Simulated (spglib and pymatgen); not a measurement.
# CsAlF₄ structure problem

An unreduced description of a crystal follows.

```
CELL_PARAMETERS angstrom
      0.82212    -9.40021     0.04759
      3.88518    -4.43369    -7.36816
      7.22464    -4.13362    -5.78785
ATOMIC_POSITIONS crystal
  Al 0.63220 0.78487 0.28751
  Al 0.41428 0.22071 0.28751
  Al 0.19636 0.00279 0.28751
  Cs 0.98407 0.93300 0.78751
  Cs 0.84449 0.50279 0.78751
  Cs 0.41428 0.07258 0.78751
  F  0.67921 0.57977 0.28751
  F  0.62439 0.29268 0.78751
  F  0.25949 0.15758 0.28751
  F  0.41428 0.71290 0.78751
  F  0.20417 0.50279 0.78751
  F  0.56907 0.00279 0.28751
  F  0.57237 0.26772 0.28751
  F  0.25619 0.42581 0.28751
  F  0.14935 0.84470 0.28751
  F  0.41428 0.84800 0.28751
  F  0.99126 0.16088 0.28751
  F  0.83730 0.73786 0.28751
```

Problem. Find the space group, the conventional cell and the occupied Wyckoff positions.

Solution. Hexagonal, point group -6m2, Pearson symbol hP18; the primitive cell holds 18 atoms. Sites, in one of the equivalent choices of origin:

Space group P-62m (No. 189); a = b = 9.4362 Å, c = 3.7067 Å, α = β = 90.00°, γ = 120.00°

| atom | site | symmetry | x | y | z |
|---|---|---|---|---|---|
| Cs | 3g | m2m | 0.4302 | 0.4302 | 0.5000 |
| Al | 3f | m2m | 0.0000 | 0.2179 | 0.0000 |
| F | 3g | m2m | 0.7899 | 0.7899 | 0.5000 |
| F | 6j | m.. | 0.1581 | 0.4230 | 0.0000 |
| F | 3f | m2m | 0.1548 | 0.1548 | 0.0000 |

The structure is the DFT-relaxed one (GGA, GGA+U or r2SCAN) of Materials Project entry mp-554899. Analysis: spglib and pymatgen, 0.01 Å.
